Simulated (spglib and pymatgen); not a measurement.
Y5(Si5Ir2)2: a form to analyse

```cif
data_Ir8Si20Y10
_chemical_formula_sum 'Y10 Si20 Ir8'
_space_group_name_H-M_alt 'P4/mbm'
_space_group_IT_number 127
_space_group_name_Hall '-P 4 2ab'
_cell_length_a 12.66164
_cell_length_b 12.66164
_cell_length_c 4.28522
_cell_angle_alpha 90.000
_cell_angle_beta 90.000
_cell_angle_gamma 90.000
loop_
_atom_site_label
_atom_site_type_symbol
_atom_site_symmetry_multiplicity
_atom_site_Wyckoff_symbol
_atom_site_fract_x
_atom_site_fract_y
_atom_site_fract_z
_atom_site_occupancy
Y1 Y 2 a 0.00000 0.00000 0.00000 1
Y2 Y 4 h 0.17576 0.32424 0.50000 1
Y3 Y 4 h 0.38362 0.11638 0.50000 1
Si1 Si 4 g 0.06612 0.43388 0.00000 1
Si2 Si 8 i 0.20042 0.16351 0.00000 1
Si3 Si 8 j 0.00333 0.15733 0.50000 1
Ir1 Ir 8 i 0.02054 0.24539 0.00000 1
```

Task: Compute the powder pattern for Co Kα radiation (λ = 1.79026 Å).

Result: Simulated powder pattern, Co Kα, λ = 1.79026 Å (kinematic, ideal powder, no thermal factors, no anomalous dispersion; the 30 strongest lines at most, above 1 %, up to 2θ = 90°):

```json
[
 {"2θ (°)": "18.19", "d (Å)": "5.662", "I/Imax (%)": "7.7", "hkl": "(210)"},
 {"2θ (°)": "23.07", "d (Å)": "4.477", "I/Imax (%)": "65", "hkl": "(220)"},
 {"2θ (°)": "24.11", "d (Å)": "4.285", "I/Imax (%)": "29", "hkl": "(001)"},
 {"2θ (°)": "26.78", "d (Å)": "3.865", "I/Imax (%)": "7.0", "hkl": "(111)"},
 {"2θ (°)": "29.54", "d (Å)": "3.512", "I/Imax (%)": "10.0", "hkl": "(320)"},
 {"2θ (°)": "32.85", "d (Å)": "3.165", "I/Imax (%)": "30", "hkl": "(400)"},
 {"2θ (°)": "33.62", "d (Å)": "3.096", "I/Imax (%)": "61", "hkl": "(221)"},
 {"2θ (°)": "41.17", "d (Å)": "2.546", "I/Imax (%)": "100", "hkl": "(401)"},
 {"2θ (°)": "42.03", "d (Å)": "2.496", "I/Imax (%)": "29", "hkl": "(411)"},
 {"2θ (°)": "42.26", "d (Å)": "2.483", "I/Imax (%)": "9.5", "hkl": "(510)"},
 {"2θ (°)": "42.88", "d (Å)": "2.449", "I/Imax (%)": "19", "hkl": "(331)"},
 {"2θ (°)": "47.15", "d (Å)": "2.238", "I/Imax (%)": "25", "hkl": "(440)"},
 {"2θ (°)": "49.39", "d (Å)": "2.143", "I/Imax (%)": "34", "hkl": "(002)"},
 {"2θ (°)": "50.94", "d (Å)": "2.082", "I/Imax (%)": "14", "hkl": "(610)"},
 {"2θ (°)": "53.12", "d (Å)": "2.002", "I/Imax (%)": "25", "hkl": "(620)"},
 {"2θ (°)": "53.64", "d (Å)": "1.984", "I/Imax (%)": "19", "hkl": "(441)"},
 {"2θ (°)": "53.83", "d (Å)": "1.977", "I/Imax (%)": "9.6", "hkl": "(540)"},
 {"2θ (°)": "55.18", "d (Å)": "1.933", "I/Imax (%)": "14", "hkl": "(222)"},
 {"2θ (°)": "59.14", "d (Å)": "1.814", "I/Imax (%)": "23", "hkl": "(621)"},
 {"2θ (°)": "60.59", "d (Å)": "1.774", "I/Imax (%)": "11", "hkl": "(402)"},
 {"2θ (°)": "62.42", "d (Å)": "1.727", "I/Imax (%)": "9.6", "hkl": "(631)"},
 {"2θ (°)": "67.48", "d (Å)": "1.612", "I/Imax (%)": "8.1", "hkl": "(721)"},
 {"2θ (°)": "70.67", "d (Å)": "1.548", "I/Imax (%)": "16", "hkl": "(442)"},
 {"2θ (°)": "73.68", "d (Å)": "1.493", "I/Imax (%)": "9.7", "hkl": "(612)"},
 {"2θ (°)": "75.46", "d (Å)": "1.463", "I/Imax (%)": "19", "hkl": "(622)"},
 {"2θ (°)": "76.05", "d (Å)": "1.453", "I/Imax (%)": "7.2", "hkl": "(542)"},
 {"2θ (°)": "78.87", "d (Å)": "1.409", "I/Imax (%)": "7.4", "hkl": "(661)"},
 {"2θ (°)": "83.51", "d (Å)": "1.344", "I/Imax (%)": "18", "hkl": "(841)"},
 {"2θ (°)": "86.87", "d (Å)": "1.302", "I/Imax (%)": "13", "hkl": "(403)"},
 {"2θ (°)": "88.68", "d (Å)": "1.281", "I/Imax (%)": "7.1", "hkl": "(851)"}
]
```

Structure: Materials Project mp-1202645, relaxed with DFT. Worked out with spglib and pymatgen to 0.01 Å.
